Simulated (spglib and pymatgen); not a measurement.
Simulated powder pattern, Cu Kα1, λ = 1.54056 Å (kinematic, ideal powder, no thermal factors, no anomalous dispersion; the 14 strongest lines at most, above 1 %, up to 2θ = 90°):

| 2θ (°) | I/Imax (%) |
|---|---|
| 25.67 | 10 |
| 33.21 | 29 |
| 33.27 | 100 |
| 34.21 | 99 |
| 36.84 | 16 |
| 40.41 | 42 |
| 43.29 | 23 |
| 45.33 | 20 |
| 53.26 | 15 |
| 55.26 | 10.0 |
| 60.70 | 17 |
| 68.96 | 12 |
| 69.52 | 12 |
| 76.43 | 16 |

Question: Pick the candidate that matches the pattern.
A) ErCuSn, P6₃mc (No. 186), a = b = 4.4787 Å, c = 7.2100 Å, α = β = 90.00°, γ = 120.00°
B) Er3(CuSn)4, Immm (No. 71), a = 4.4609 Å, b = 6.9338 Å, c = 14.6269 Å, α = β = γ = 90.00°
C) ErAgSn, P6₃mc (No. 186), a = b = 4.6728 Å, c = 7.3559 Å, α = β = 90.00°, γ = 120.00°
D) Sr(CuSn)2, C2/m (No. 12), a = 11.3039 Å, b = 4.3119 Å, c = 4.8225 Å, α = γ = 90.00°, β = 108.11°

Answer: B, Er3(CuSn)4, Immm (No. 71), a = 4.4609 Å, b = 6.9338 Å, c = 14.6269 Å, α = β = γ = 90.00°

Other candidates: ErCuSn, DFT-relaxed, Materials Project mp-1206800; Sr(CuSn)2, DFT-relaxed, Materials Project mp-1068891; ErAgSn, DFT-relaxed, Materials Project mp-569724.

Coordinates from mp-1095537 of the Materials Project (computed, not measured). Worked out with spglib and pymatgen to 0.01 Å.
